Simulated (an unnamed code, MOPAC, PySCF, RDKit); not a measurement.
Two conformers of C3H9N (SMILES CCCN), B3LYP-D3(BJ)/def2-TZVP minima.
Conformer 1 (charge 0, multiplicity 1):
```xyz
13

C      1.742    -0.026    -0.026
C      0.319     0.190     0.483
C     -0.745    -0.210    -0.541
N     -2.135    -0.031    -0.127
H      2.483     0.265     0.720
H      1.930     0.560    -0.929
H      1.915    -1.077    -0.273
H      0.176     1.243     0.750
H      0.161    -0.384     1.402
H     -0.609    -1.261    -0.812
H     -0.594     0.362    -1.462
H     -2.315     0.940     0.105
H     -2.329    -0.571     0.710
```
Conformer 2 (charge 0, multiplicity 1):
```xyz
13

C      1.519     0.215    -0.392
C      0.462     0.208     0.708
C     -0.811    -0.541     0.326
N     -1.485     0.107    -0.803
H      1.120     0.649    -1.308
H      1.846    -0.802    -0.622
H      2.399     0.788    -0.092
H      0.870    -0.245     1.617
H      0.198     1.238     0.975
H     -0.550    -1.557     0.015
H     -1.450    -0.636     1.216
H     -2.277    -0.440    -1.116
H     -1.842     1.015    -0.526
```

No zero-point or thermal terms.

Rows in 3-21G carry no dispersion term and start afresh at each structure. The state that AM1 reach isn't checked.

The values were computed with the unnamed code (Gaussian orbitals); MOPAC for AM1 (differences of heats of formation); PySCF for 3-21G rows; RDKit for the force fields. Values without a source in brackets are computed.

Question: One of these levels gives 0.51 kcal/mol for the electronic energy of conformer 2 less that of conformer 1. Which?
A. HF/3-21G
B. AM1
C. PBE/def2-TZVPP
D. UFF

Answer: C, PBE/def2-TZVPP. The others give -0.78 (UFF), 2.39 (AM1), -0.17 (HF/3-21G)

The unnamed code is a quantum-chemistry and plane-wave program.
